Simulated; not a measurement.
Band structure of BaMgF4 (P1, 12 atoms in the cell).

```
BaMgF4
1.0
    2.08093    -7.10175     0.00000
    2.08093     7.10175     0.00000
    0.00000     0.00000     5.76609
Ba Mg F
2 2 8
Direct
  0.10644   0.82822   0.26587
  0.89982   0.18266   0.74329
  0.59744   0.39602   0.74720
  0.41774   0.61535   0.27495
  0.67585   0.30013   0.52261
  0.32558   0.68270   0.46154
  0.32782   0.70338   0.00463
  0.66880   0.29108   0.97768
  0.51181   0.51280   0.50403
  0.49073   0.49937   0.98478
  0.07563   0.91763   0.76277
  0.90235   0.07068   0.25066
```

Level of theory: PBEsol, default PAW files made with PBE (plane waves).

Settings: kpoints.mp_grid.grid = 4 4 3; hamiltonian.xc = pbesol; hamiltonian.pseudopotentials = {kind: paw} (the program's default PAW files); scf.occupations.method = gaussian; scf.occupations.width = 0.0007 Ry; kpoints.band_path.npoints = 6.

The starting cell comes from a database of computed structures (which also holds hypothetical and non-ambient phases and stackings), without a prior relaxation at this level. Its atoms were displaced at random from the sites of space group no. 63.

Predict the gap along the standard path and the places of the band edges.

The gap along the path is 6.67 eV, direct at Γ to within 0.01 eV.

Levels in eV from the top of the valence band on the path, bands 45 to 52:
| point | 45 | 46 | 47 | 48 | 49 | 50 | 51 | 52 |
|---|---|---|---|---|---|---|---|---|
| Γ | -0.51 | -0.43 | -0.22 | 0.00 | 6.67 | 7.50 | 7.84 | 8.07 |
| X | -0.51 | -0.35 | -0.10 | -0.02 | 7.58 | 8.07 | 8.53 | 8.62 |
| S | -0.45 | -0.36 | -0.11 | -0.01 | 7.54 | 8.22 | 8.53 | 8.72 |
| R | -0.60 | -0.28 | -0.20 | -0.02 | 7.87 | 8.18 | 8.44 | 8.56 |
| A | -0.52 | -0.34 | -0.13 | -0.06 | 7.86 | 8.19 | 8.58 | 8.64 |
| Z | -0.59 | -0.51 | -0.29 | -0.04 | 7.67 | 8.04 | 8.12 | 8.29 |
| Y | -0.52 | -0.43 | -0.26 | -0.19 | 7.32 | 7.75 | 8.01 | 8.19 |
| X1 | -0.51 | -0.35 | -0.10 | -0.02 | 7.58 | 8.07 | 8.53 | 8.62 |
| A1 | -0.52 | -0.34 | -0.13 | -0.06 | 7.86 | 8.19 | 8.58 | 8.64 |
| T | -0.55 | -0.45 | -0.32 | -0.25 | 7.57 | 7.85 | 8.41 | 8.63 |

Keys are those of the program.
